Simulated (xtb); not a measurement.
xtb input (GFN1-xTB):

```bash
xtb mol.xyz --gfn 1 --sp --chrg 0 --uhf 0
```
mol.xyz:
```
4

N     -0.00000000    -0.00000000    -1.84027993
C     -0.00000000    -0.00000000    -0.68801003
C      0.00000000     0.00000000     0.68801003
N      0.00000000     0.00000000     1.84027993
```

End of the output:

```
         :::::::::::::::::::::::::::::::::::::::::::::::::::::
         ::                     SUMMARY                     ::
         :::::::::::::::::::::::::::::::::::::::::::::::::::::
         :: total energy             -10.514665867980 Eh    ::
         :: gradient norm              0.006029841759 Eh/a0 ::
         :: HOMO-LUMO gap              5.099816405296 eV    ::
         ::.................................................::
         :: SCC energy               -10.736085507258 Eh    ::
         :: -> electrostatic           0.021626567765 Eh    ::
         :: repulsion energy           0.222347477652 Eh    ::
         :: dispersion energy         -0.000927838374 Eh    ::
         :: halogen bond corr.         0.000000000000 Eh    ::
         :: add. restraining           0.000000000000 Eh    ::
         :: total charge               0.000000000000 e     ::
         :::::::::::::::::::::::::::::::::::::::::::::::::::::

           -------------------------------------------------
          |                Property Printout                |
           -------------------------------------------------

    * Orbital Energies and Occupations

         #    Occupation            Energy/Eh            Energy/eV
      -------------------------------------------------------------
         1        2.0000           -0.7955317             -21.6475
         2        2.0000           -0.7873675             -21.4254
         3        2.0000           -0.6795434             -18.4913
         4        2.0000           -0.5740550             -15.6208
         5        2.0000           -0.5740550             -15.6208
         6        2.0000           -0.5553505             -15.1119
         7        2.0000           -0.5224822             -14.2175
         8        2.0000           -0.5192872             -14.1305
         9        2.0000           -0.5192872             -14.1305 (HOMO)
        10                         -0.3318724              -9.0307 (LUMO)
        11                         -0.3318724              -9.0307
        12                         -0.1729287              -4.7056
        13                         -0.1729287              -4.7056
        14                          0.0807023               2.1960
        15                          1.0393658              28.2826
        16                          1.5159404              41.2508
      -------------------------------------------------------------
                  HL-Gap            0.1874148 Eh            5.0998 eV
             Fermi-level           -0.4255798 Eh          -11.5806 eV
Note: The following floating-point exceptions are signalling: IEEE_DENORMAL
normal termination of xtb

  Mulliken/CM5 charges         n(s)   n(p)   n(d)
     1N    -0.21679 -0.33979   1.676  3.541  0.000
     2C     0.21679  0.33979   1.046  2.737  0.000
     3C     0.21679  0.33979   1.046  2.737  0.000
     4N    -0.21679 -0.33979   1.676  3.541  0.000

Wiberg/Mayer (AO) data.
largest (>0.10) Wiberg bond orders for each atom

 ---------------------------------------------------------------------------
     #   Z sym  total        # sym  WBO       # sym  WBO       # sym  WBO
 ---------------------------------------------------------------------------
     1   7 N    3.016 --     2 C    2.779     4 N    0.213
     2   6 C    3.965 --     1 N    2.779     3 C    1.161
     3   6 C    3.965 --     4 N    2.779     2 C    1.161
     4   7 N    3.016 --     3 C    2.779     1 N    0.213
 ---------------------------------------------------------------------------

Topologies differ in total number of bonds
Writing topology from bond orders to xtbtopo.mol

 dipole moment from electron density (au)
     X       Y       Z
   0.0000  -0.0000   0.0000  total (Debye):    0.000

           -------------------------------------------------
          | TOTAL ENERGY              -10.514665867980 Eh   |
          | GRADIENT NORM               0.006029841759 Eh/α |
          | HOMO-LUMO GAP               5.099816405296 eV   |
           -------------------------------------------------

------------------------------------------------------------------------
------------------------------------------------------------------------
 total:
 SCF:
```
